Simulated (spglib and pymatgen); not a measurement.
Input:

```cif
data_Co6O8
_chemical_formula_sum 'Co6 O8'
_space_group_name_H-M_alt 'P 1'
_space_group_IT_number 1
_cell_length_a 5.68929
_cell_length_b 5.68929
_cell_length_c 5.68929
_cell_angle_alpha 60.000
_cell_angle_beta 60.000
_cell_angle_gamma 60.000
loop_
_space_group_symop_operation_xyz
  'x, y, z'
loop_
_atom_site_label
_atom_site_type_symbol
_atom_site_fract_x
_atom_site_fract_y
_atom_site_fract_z
_atom_site_occupancy
Co1 Co 0.62500 0.62500 0.12500 1
Co2 Co 0.62500 0.12500 0.62500 1
Co3 Co 0.62500 0.62500 0.62500 1
Co4 Co 0.12500 0.62500 0.62500 1
Co5 Co 0.25000 0.25000 0.25000 1
Co6 Co 0.00000 0.00000 0.00000 1
O1 O 0.86194 0.86194 0.86194 1
O2 O 0.83582 0.38806 0.38806 1
O3 O 0.86194 0.86194 0.41418 1
O4 O 0.38806 0.83582 0.38806 1
O5 O 0.41418 0.86194 0.86194 1
O6 O 0.38806 0.38806 0.38806 1
O7 O 0.86194 0.41418 0.86194 1
O8 O 0.38806 0.38806 0.83582 1
```

Problem. Reduce this cell to its standard setting and name the space group.

Solution. Cubic, point group m-3m, Pearson symbol cF56; the primitive cell holds 14 atoms. Sites, in one of the equivalent choices of origin:

Space group Fd-3m, origin choice 1 (No. 227); a = b = c = 8.0459 Å, α = β = γ = 90.00°

```tsv
atom	site	symmetry	x	y	z
Co	16c	.-3m	0.1250	0.1250	0.1250
Co	8b	-43m	0.5000	0.5000	0.5000
O	32e	.3m	0.3619	0.3619	0.3619
```

Coordinates from mp-18748 of the Materials Project (computed, not measured). Analysis: spglib and pymatgen, 0.01 Å.
